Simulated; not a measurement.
## Lattice dynamics of ZrGeTe3 (built on the sites of a database entry of ZrPbO3)

The cell of ZrGeTe3 (built on the sites of a database entry of ZrPbO3) is at rest. What are its phonons? After the zone centre comes a 2×2×2 q mesh on a 6×6×6 k mesh.

Method: DFT PBEsol, scalar-relativistic, plane waves, PAW.

The structure was built from a prototype and need not be the compound's stable phase.

### Step 1. The starting structure

The structure is cubic, space group Pm-3m (No. 221). The conventional cell has a = 5.495 Å, b = 5.495 Å, c = 5.495 Å, α = 90.00°, β = 90.00°, γ = 90.00°. Nearest to Zr lie 6 Te at 2.75 Å. Ge has 12 Te at 3.89 Å nearest. Nearest to Te lie 2 Zr at 2.75 Å. Farther neighbours and most contacts between anions are not listed.

### Step 2. Linear response at the zone centre

The cell comes from relaxations at this level that are not shown. The zone centre comes first: it holds the modes that light can see, as far as symmetry allows. No field response is asked, since the mesh shows no gap.

The input, input.yaml:

```yaml
crystal:
  lattice:
    - [5.4945053089, 0.0, 0.0]
    - [0.0, 5.4945053089, 0.0]
    - [0.0, 0.0, 5.4945053089]
  atoms:
    - { symbol: Zr, position: [0.0, 0.0, 0.0] }
    - { symbol: Ge, position: [0.5, 0.5, 0.5] }
    - { symbol: Te, position: [0.5, 0.0, 0.0] }
    - { symbol: Te, position: [0.0, 0.0, 0.5] }
    - { symbol: Te, position: [0.0, 0.5, 0.0] }
kpoints:
  mp_grid: { grid: [6, 6, 6] }
hamiltonian:
  xc: pbesol
scf:
  occupations: { method: methfessel_paxton, width: 0.15 }
output:
  eigenvalues: true
phonons:
  method: dfpt
```

The run is started by

```sh
> dft run input.yaml --threads 8 --pin off --max-ram 14336MiB --backend cpu --events-out ev --progress --plain --runs-dir out
```

Numbers of over 12 decimals in the logs are rounded to 6 here.

What it wrote:

```text
zone centre: on kpoints.mp_grid the ground state, and the responses unless they are solved on pairs of k-points, stand on 64 of the mesh's 216 k-points, reduced under 8 symmetry operations, with k and −k counted as one. Each operation leaves every solved displacement unchanged or reverses it
Engine: dft, aarch64-unknown-linux-gnu
Pseudopotentials: kind: paw
Pseudopotential: Zr, paw, valence charge 12, recommended cutoff 420 eV (normal), Zr.paw
Pseudopotential: Ge, paw, valence charge 14, recommended cutoff 420 eV (normal), Ge.paw
Pseudopotential: Te, paw, valence charge 16, recommended cutoff 420 eV (normal), Te.paw
Functional definition: PBEsol
  exchange = pbesol_x
  correlation = pbesol_c
Crystal: 5 atoms, lattice volume = 165.877 Å³
Basis set: ecut = 420 eV, 3239 PW (Γ), exchange–correlation on 80×80×80 points (8 copies of the dense FFT grid, shifted against one another)
Bands: 45, of which v1, the nominal top of the filled ones, is band 37 counted from 1 (36 counted from 0)
Symmetry: 48 space group operations
k-points: 64 of 216 (irreducible under 8 space group operations)
Non-local potential: Zr, projectors of the file, l = 0: 3, l = 1: 2, l = 2: 2, l = 3: 2
Non-local potential: Ge, projectors of the file, l = 0: 2, l = 1: 2, l = 2: 3, l = 3: 1
Non-local potential: Te, projectors of the file, l = 0: 2, l = 1: 2, l = 2: 2, l = 3: 2
PAW form: soft (Blöchl's): semilocal exchange-correlation on the pseudo side does not see the compensation charge
PAW frozen core: Zr, regenerated for the run's functional, and the local potential with it (the file was generated under x = pbe(κ = 0.804, μ = 0.219515), c = pbe(β = 0.066725))
PAW frozen core: Ge, regenerated for the run's functional, and the local potential with it (the file was generated under x = pbe(κ = 0.804, μ = 0.219515), c = pbe(β = 0.066725))
PAW frozen core: Te, regenerated for the run's functional, and the local potential with it (the file was generated under x = pbe(κ = 0.804, μ = 0.219515), c = pbe(β = 0.066725))
PAW one-centre angular grid: Zr, 590 points (default); XC on 64 Gauss nodes
PAW one-centre angular grid: Ge, 590 points (default); XC on 64 Gauss nodes
PAW one-centre angular grid: Te, 590 points (default); XC on 64 Gauss nodes
Initial density: superposition of atomic densities (neutral atoms: chi_scale 0, normalization atom), corrected by the library's trained network
Initial wavefunctions: pseudopotential atomic-orbital guess
Functional: x = pbesol(κ = 0.804, μ = 0.123457), c = pbesol(β = 0.046)
SCF iter   1: F=—  HF=-29085.830902 eV  |F-HF|=—  |Δ(HF+E_count)|=         —  Δρ=2.46e-3  dr2=1.70e-2  ethr=1.77e-3  ⟨swp⟩=6.8  Hψ=11651  notcnv=0
preconditioner: auto → LDOS  [metal: Δε(μ)=0.018 eV  Ē_g=6.660 eV  σ=0.150 eV  W_gap=0.10  n_scr=32 (ndim 8)  ℏωp=14.7 eV  f_vac=0.017  D(μ)=6.69/eV (n_scr^D=56)  β→1.0]
SCF iter   2: F=—  HF=-29085.828056 eV  |F-HF|=—  |Δ(HF+E_count)|=   2.85e-3  S|Δr|=    0.00e0  Δρ=1.05e-3  dr2=2.41e-3  ethr=2.29e-5  ⟨swp⟩=2.0  Hψ=5769  notcnv=0
SCF iter   3: F=—  HF=-29085.827765 eV  |F-HF|=—  |Δ(HF+E_count)|=   2.91e-4  S|Δr|=    0.00e0  Δρ=4.87e-4  dr2=7.42e-4  ethr=3.26e-6  ⟨swp⟩=2.0  Hψ=5175  notcnv=0
SCF iter   4: F=—  HF=-29085.827495 eV  |F-HF|=—  |Δ(HF+E_count)|=   2.70e-4  S|Δr|=    0.00e0  Δρ=1.98e-4  dr2=7.36e-5  ethr=1.00e-6  ⟨swp⟩=2.0  Hψ=3645  notcnv=0  defer=2
SCF iter   5: F=—  HF=-29085.827480 eV  |F-HF|=—  |Δ(HF+E_count)|=   1.48e-5  S|Δr|=    0.00e0  Δρ=6.45e-5  dr2=1.25e-5  ethr=9.94e-8  ⟨swp⟩=2.0  Hψ=5112  notcnv=0  defer=1
SCF iter   6: F=—  HF=-29085.827477 eV  |F-HF|=—  |Δ(HF+E_count)|=   3.09e-6  S|Δr|=    0.00e0  Δρ=1.99e-5  dr2=1.00e-6  ethr=1.69e-8  ⟨swp⟩=2.0  Hψ=3344  notcnv=0
SCF iter   7: F=—  HF=-29085.827477 eV  |F-HF|=—  |Δ(HF+E_count)|=   2.88e-7  S|Δr|=    0.00e0  Δρ=3.93e-6  dr2=4.07e-8  ethr=1.36e-9  ⟨swp⟩=2.0  Hψ=5161  notcnv=0
SCF iter   8: F=—  HF=-29085.827477 eV  |F-HF|=—  |Δ(HF+E_count)|=  8.59e-10  S|Δr|=    0.00e0  Δρ=7.40e-7  dr2=1.95e-9  ethr=5.49e-11  ⟨swp⟩=2.0  Hψ=4104  notcnv=0
SCF iter   9: F=—  HF=-29085.827477 eV  |F-HF|=—  |Δ(HF+E_count)|=  2.18e-11  S|Δr|=    0.00e0  Δρ=1.07e-7  dr2=4.21e-11  ethr=2.63e-12  ⟨swp⟩=2.0  Hψ=4718  notcnv=0
SCF iter  10: F=-29085.827477 eV  HF=-29085.827477 eV  |F-HF|=3.64e-12  |Δ(HF+E_count)|=  3.64e-12  S|Δr|=    0.00e0  Δρ=1.30e-8  dr2=3.37e-13  ethr=1.00e-12  ⟨swp⟩=10.8  Hψ=14253  notcnv=0
SCF 1 converged in 10 iterations: F = -29085.827477 eV  dr2 = 3.37e-13
  greatest PAW one-centre occupation: 0.998 electrons in one spin orbital (limit 2), on the Ge atom at site 1 (counted from 0), in its partial waves of l = 2
DFPT response loops at Γ: preconditioner auto → Kerker (q_TF=auto, 2.385 Å⁻¹) (partly filled bands, converged f_vac=0.016); β = 1.00, the filter's whole step (`scf.mixing.beta` (0.50) is not read by the response loops under this deck's `scf.mixing.preconditioner`; to damp them name `kerker` or `kerker_dos`, under which they read `scf.mixing.beta`, and type it under 1.00, their step now; both keys bind the ground state too); Broyden in place of MSR1
SCF converged after 10 iterations
Stability not checked: this state was not tested for a lower state beside it, because cold or Methfessel-Paxton smearing, or corrected tetrahedra, fill the levels in a way that the test cannot read (fill_not_monotonic; see scf.lower_state_search)
Free energy (F): -29085.827477 eV
Harris-Foulkes:  -29085.827477 eV  (|F-HF|=3.64e-12)
Internal energy: -29085.818774 eV  (E = F + TS)
E sigma→0 (E₀):  -29085.825301 eV
Entropy (-TS):   -0.008702 eV (-1.740 meV/atom)
Fermi energy:    7.796015 eV
--- Per-component energies (eV) ---
  E_band       = -1165.390591
  E_kinetic    = 983.515295
  E_local      = -7562.502932  (includes V_loc(G=0)·N_el)
  E_nonlocal   = -428.053605
  E_hartree    = 3965.195926
  E_xc         = -602.800986
  E_vxc        = -563.734399  (∫ρ·V_xc dr)
  E_paw        = -18627.696013  (= ΣΔE_a)
  E_vpaw       = -1525.006476  (= ΣTr[D̂ρ^β])
  E_aug_tail   = -0.000316  (compensation charges beyond the density's cutoff)
  E_ewald      = -6815.684244
  E_core_change = 2.208102  (= ΣΔE_core)
  E_smearing   = -0.008702  (= −TS)
  E_closure    = 0.000000  (closes the sum)
  Σ components = -29085.827477   (vs F -29085.827477, Δ=0.00e0)
--- Band table (eV; the first three rows and the last of 64) ---
  k-point 0: bands = [... 33 lower, 6.8252, 7.1817, 7.1817, 7.1817, 7.7462, 7.7462, 7.7462, 9.4579, ... 4 higher]
  k-point 1: bands = [... 33 lower, 6.5899, 6.6683, 7.1406, 7.1406, 7.7592, 8.3844, 8.3844, 8.8020, ... 4 higher]
  k-point 2: bands = [... 33 lower, 6.1316, 6.3976, 7.2958, 7.2958, 7.7858, 7.9724, 8.4941, 8.4941, ... 4 higher]
  k-point 63: bands = [... 33 lower, 4.3182, 8.3320, 8.3320, 8.3320, 8.4503, 8.4503, 8.4503, 10.9905, ... 4 higher]
--- Phonons (Γ-DFPT): 4 representative perturbations + reference, on 64 of 216 k-points (Σ response iterations 12) ---
  k mesh reduced under 8 symmetry operations, with k and −k counted as one. Each operation leaves every solved displacement unchanged or reverses it
  ASR residual: 1.028e-4 → 0.000e0 eV/Å²; symmetrization residual: 2.291e-5 eV/Å²
  ASR residual per site (eV/Å²): 2.88e-5 1.95e-5 1.03e-4 1.03e-4 1.03e-4
  Γ frequencies (cm⁻¹): -117.98 -117.98 -117.98 -79.71 -79.71 -79.71 -52.22 -52.22 -52.22 0.00 0.00 0.00 215.55 215.55 215.55
  non-analytic LO–TO correction: not included (Born effective charges unavailable; polar crystals: no LO–TO splitting at Γ)
```

Elapsed: 32 s, on 8 threads of Arm Neoverse V2, shared host; peak memory 2 GiB; 3.9 min of CPU time.

In the SCF lines HF is the Harris–Foulkes energy and dr2 the Hartree energy of the density residual, in eV; the loop may stop once dr2 is under the threshold and the program's other checks hold. Hψ counts applications of the Hamiltonian.

This step gave:

* volume per atom: 33.18 Å³
* gap on the k-mesh: 0 eV
* sum-rule residual before enforcement: 1.03e-4 eV/Å²
* point group: m-3m
* highest optical mode at the zone centre (no LO-TO term): 215.6 cm⁻¹
* lowest optical zone-centre mode: -118.0 cm⁻¹

Patterns of degenerate modes are one choice out of their space. Modes at Γ, with each element's share of the kinetic energy (negative means imaginary):

```tsv
mode	frequency (cm⁻¹)	symmetry	Zr %	Ge %	Te %
1	-118.0	T1u	1	75	24
2	-118.0	T1u	1	75	24
3	-118.0	T1u	1	75	24
4	-79.7	T2u	0	0	100
5	-79.7	T2u	0	0	100
6	-79.7	T2u	0	0	100
7	-52.2	T1u	44	12	45
8	-52.2	T1u	44	12	45
9	-52.2	T1u	44	12	45
10	0.0	acoustic	17	13	70
11	0.0	acoustic	17	13	70
12	0.0	acoustic	17	13	70
13	215.6	T1u	39	0	61
14	215.6	T1u	39	0	61
15	215.6	T1u	39	0	61
```

Displacements in mode 2 (-118.0 cm⁻¹), the largest set to 1:
```
Zr1  0.00  0.00  0.09
Ge2 -0.01  0.04  1.00
Te3  0.00 -0.01 -0.30
Te4  0.00 -0.01 -0.03
Te5  0.00  0.00 -0.30
```

Displacements in mode 15 (215.6 cm⁻¹), the largest set to 1:
```
Zr1  0.00  0.01 -0.96
Ge2  0.00  0.00 -0.01
Te3  0.00  0.00 -0.15
Te4  0.00  0.00  1.00
Te5  0.00 -0.01 -0.15
```

Before it was imposed, the acoustic sum rule was missed by 1.0e-4 eV/Å². Small misses are needed for a sound result but don't prove that mesh and cutoff are converged. The lowest optical mode is imaginary, 118.0i cm⁻¹, so the energy falls along it.

### Step 3. The dispersion

Stability and thermal properties need the whole zone. Linear response on a 2×2×2 q mesh gives force constants as far as a supercell of that size would.

Edit input.yaml of step 2 so:

```diff
@@ -21 +21,8 @@
   method: dfpt
+  qmesh: [2, 2, 2]
+  temperatures: { t_max: 1000, t_step: 50 }
+  qpath:
+    path:
+      - [[0.0, 0.0, 0.0], [0.0, 0.5, 0.0], [0.5, 0.5, 0.0], [0.0, 0.0, 0.0], [0.5, 0.5, 0.5], [0.0, 0.5, 0.0]]
+      - [[0.5, 0.5, 0.5], [0.5, 0.5, 0.0]]
+    npoints: 10
```

What it wrote:

```text
[...]
Crystal: 5 atoms, lattice volume = 165.877 Å³
Basis set: ecut = 420 eV, 3239 PW (Γ), exchange–correlation on 80×80×80 points (8 copies of the dense FFT grid, shifted against one another)
Bands: 45, of which v1, the nominal top of the filled ones, is band 37 counted from 1 (36 counted from 0)
Symmetry: 48 space group operations
k-points: 20 of 216
[...]
SCF iter   1: F=—  HF=-29085.830716 eV  |F-HF|=—  |Δ(HF+E_count)|=         —  Δρ=2.47e-3  dr2=1.69e-2  ethr=1.77e-3  ⟨swp⟩=6.7  Hψ=3615  notcnv=0
[...]
SCF iter  10: F=-29085.827477 eV  HF=-29085.827477 eV  |F-HF|=7.28e-12  |Δ(HF+E_count)|=  1.46e-11  S|Δr|=    0.00e0  Δρ=1.27e-8  dr2=3.58e-13  ethr=1.00e-12  ⟨swp⟩=10.8  Hψ=4565  notcnv=0
SCF 1 converged in 10 iterations: F = -29085.827477 eV  dr2 = 3.58e-13
[...]
iter 1 solved again at ethr=3.21e-7 eV; its pass at ethr=3.10e-3 eV (dr2=2.38e-4 eV) is discarded
SCF iter   1: F=—  HF=-29085.827476 eV  |F-HF|=—  |Δ(HF+E_count)|=         —  Δρ=8.24e-7  dr2=7.66e-10  ethr=3.21e-7  ⟨swp⟩=3.2  Hψ=5739  notcnv=0
eigensolver tolerance schedule: the retry pair's looser diagonalisation over-reported the residual by 310354.49 of it (diagonalisation noise at an unbounded share of the residual, at the tolerance the schedule requests for it); recorded, not acted on — ethr = c·dr2/N_el stays at c = 1.0e-1
[...]
SCF iter   2: F=—  HF=-29085.827477 eV  |F-HF|=—  |Δ(HF+E_count)|=   6.26e-7  S|Δr|=    0.00e0  Δρ=9.71e-7  dr2=1.18e-9  ethr=1.03e-12  ⟨swp⟩=4.7  Hψ=3004  notcnv=0
[...]
SCF iter   8: F=-29085.827477 eV  HF=-29085.827477 eV  |F-HF|=2.91e-11  |Δ(HF+E_count)|=  7.28e-12  S|Δr|=    0.00e0  Δρ=8.36e-8  dr2=8.22e-12  ethr=1.00e-12  ⟨swp⟩=2.8  Hψ=1752  notcnv=0
SCF 2 converged in 8 iterations: F = -29085.827477 eV  dr2 = 8.22e-12
phonons: the bands overlap, so this run is a metal and interpolates without the dipole-dipole term. If the crystal is really an insulator or semiconductor, its LO-TO splitting is missing
NSCF: frozen V_eff on 20 k-points
WARN: eigensolver did not converge (k=15): 1 band(s) unlocked after 20 sweeps at ethr=1.57e-12 eV (storage-precision floor; scheduled 1.00e-12 eV) (lowest unlocked band 44, counted from 0; max residual 5.09e-6 eV among the unlocked bands, 5.09e-6 eV over every band; other slots of this pass that fall short are told together in one closing line; warning suppressed until the next SCF loop or pass starts)
[...]
DFPT response loops at q = (0, 0, 0) (fractional): preconditioner auto → Kerker (q_TF=auto, 2.385 Å⁻¹) (partly filled bands, converged f_vac=0.016); β = 1.00, the filter's whole step (`scf.mixing.beta` (0.50) is not read by the response loops under this deck's `scf.mixing.preconditioner`; to damp them name `kerker` or `kerker_dos`, under which they read `scf.mixing.beta`, and type it under 1.00, their step now; both keys bind the ground state too); Broyden in place of MSR1
[...]
SCF converged after 10 iterations
[...]
Free energy (F): -29085.827477 eV
[...]
Internal energy: -29085.818774 eV  (E = F + TS)
E sigma→0 (E₀):  -29085.825301 eV
Entropy (-TS):   -0.008702 eV (-1.740 meV/atom)
Fermi energy:    7.796015 eV
[...]
--- Band table (eV; the first three rows and the last of 20) ---
  k-point 0: bands = [... 33 lower, 6.8252, 7.1817, 7.1817, 7.1817, 7.7462, 7.7462, 7.7462, 9.4579, ... 4 higher]
  k-point 1: bands = [... 33 lower, 6.5899, 6.6683, 7.1406, 7.1406, 7.7592, 8.3844, 8.3844, 8.8020, ... 4 higher]
  k-point 2: bands = [... 33 lower, 6.1316, 6.3976, 7.2958, 7.2958, 7.7858, 7.9724, 8.4941, 8.4941, ... 4 higher]
  k-point 19: bands = [... 33 lower, 4.3182, 8.3320, 8.3320, 8.3320, 8.4503, 8.4503, 8.4503, 10.9905, ... 4 higher]
--- Phonons (Γ-DFPT): 4 representative perturbations + reference (Σ response iterations 12) ---
  ASR residual: 1.022e-4 → 0.000e0 eV/Å²; symmetrization residual: 2.427e-5 eV/Å²
  ASR residual per site (eV/Å²): 1.93e-5 1.69e-5 1.02e-4 1.02e-4 1.02e-4
[...]
--- Phonons (arbitrary-q DFPT): 4 irreducible q on the 2×2×2 mesh ---
  q = [0.0000, 0.0000, 0.0000] (star 1, of the zone-centre solve; hermiticity 3.88e-6, symmetrization 7.17e-12): -117.98 -117.98 -117.98 -79.71 -79.71 -79.71 -52.22 -52.22 -52.22 -0.00 0.00 0.00 215.55 215.55 215.55
  q = [0.0000, 0.0000, -0.5000] (star 3, 9 solved perturbations in 504 linear systems a pass and spin channel, the states on 64 of 216 k-point pairs; hermiticity 1.10e-6, symmetrization 1.87e-11): -113.47 -113.47 -89.44 -80.90 -70.49 -70.49 -46.34 -46.34 -27.91 10.16 10.16 173.75 184.69 219.10 219.10
[...]
sum rule: each row above includes the acoustic sum rule's correction from the zone centre's row sums; it moved no ω² by more than (0.47 cm⁻¹)²
  mesh force constants: q→R imaginary residual 4.58e-18; ASR residual 1.022e-4 → 0.000e0 eV/Å²; symmetrization residual 8.882e-15 eV/Å²
  interpolated dispersion: 62 rows × 15 modes
  density of states and harmonic sums: on the 12×12×12 q-mesh, interpolated from the force constants of a 2×2×2 supercell (no non-analytic term)
  largest difference from the sums on the solved wave vectors: F 2.78e-1 eV, S 3.87e-4 and C_V 1.11e-4 eV/K
  zero-point energy: 0.058178 eV/cell   skipped modes (ω ≤ 0): 665, of them read as no rigid motion or as one in doubt: 662 (7.732e0 modes/cell left out, lowest -122.40 cm⁻¹)   left out of the sums: 5.16e-1 of the cell's modes: C_V's classical limit lies that fraction below 3 k_B per atom; for a crystal, a wire or a layer, F and S can be off by more, and a phonons.interpolated_qmesh denser along its periods is the remedy for the sampling
```

It took 2.6 min on 8 threads; peak memory 1.8 GiB.

Numbers from this step:

```yaml
sum_rule_residual_before_enforcement: 1.02e-4 eV/Å²
lowest_frequency_on_the_path: -122.4 cm⁻¹
highest_frequency_on_the_path_or_at_a_solved_wavevector: 222.1 cm⁻¹
lowest_mode_on_the_q_mesh_acoustic_modes_at_gamma_apart: -122.4 cm⁻¹
```

Frequencies (cm⁻¹) solved at each irreducible wavevector; negative means imaginary. Frequencies by wavevector, by row:

```tsv
q in reciprocal lattice units	star	mode 1	mode 2	mode 3	mode 4	mode 13	mode 14	mode 15
0 0 0	1	-118	-118	-118	-79.7	215.6	215.6	215.6
0 0 -0.5	3	-113.5	-113.5	-89.4	-80.9	184.7	219.1	219.1
0 -0.5 -0.5	3	-122.4	-122.4	-102.9	-92.4	164.8	194	222.1
-0.5 -0.5 -0.5	1	-110.2	-110.2	-110.2	-91.9	156	156	204.1
```

Interpolated from a 2×2×2 q mesh. The phonon branches at the labelled points (cm⁻¹):

```tsv
point	branch 1	branch 2	branch 3	branch 4	branch 12	branch 13	branch 14	branch 15
Γ	-118	-118	-118	-80	0	216	216	216
halfway	-116	-116	-105	-80	102	210	217	217
X	-114	-114	-89	-81	174	185	219	219
halfway	-118	-111	-104	-92	169	180	212	221
M	-122	-122	-103	-92	165	165	194	222
halfway	-118	-111	-107	-87	103	205	214	219
Γ	-118	-118	-118	-80	0	216	216	216
halfway	-114	-114	-104	-87	104	205	205	218
R	-110	-110	-110	-92	156	156	156	204
halfway	-112	-111	-111	-91	165	176	205	217
X	-114	-114	-89	-81	174	185	219	219
jump to R	-110	-110	-110	-92	156	156	156	204
halfway	-116	-116	-102	-98	160	160	187	214
M	-122	-122	-103	-92	165	165	194	222
```

Tetrahedra on a 12×12×12 mesh, mean over bins of 5 cm-1. Interpolated from a 2×2×2 q mesh. The phonon density of states by wavenumber; read off at these points:

```tsv
wavenumber (cm⁻¹)	phonon density of states (1/cm⁻¹/cell)
-122	0.0146
-112	0.214
-102	0.0817
-92	0.0722
-88	0.0693
-78	0.0471
-72	0.111
-68	0.0822
-58	0.0381
-48	0.0329
-38	0.0374
-28	0.0458
-18	0.0249
-12	0.0249
-2	0.0234
8	0.0229
18	0.0273
28	0.0296
38	0.0460
48	0.0639
52	0.0599
62	0.0188
72	0.0132
82	0.0144
92	0.0167
102	0.0160
112	0.0157
118	0.0176
128	0.0182
138	0.0196
148	0.0207
158	0.0313
168	0.0160
178	0.0226
188	0.0329
192	0.0348
202	0.0460
212	0.0837
218	0.199
222	0.0298
```

(Continued in part 2 of 2.)

[Logs are printed without paths, hosts, clocks, repeated set-up lines and the standing remarks that a program may print on its own settings, such as how far it seeks lower states.]

[Hosts, paths, dates, database ids (printed as entryN), source tags and the programs' standing remarks are cut or masked in the printed files.]
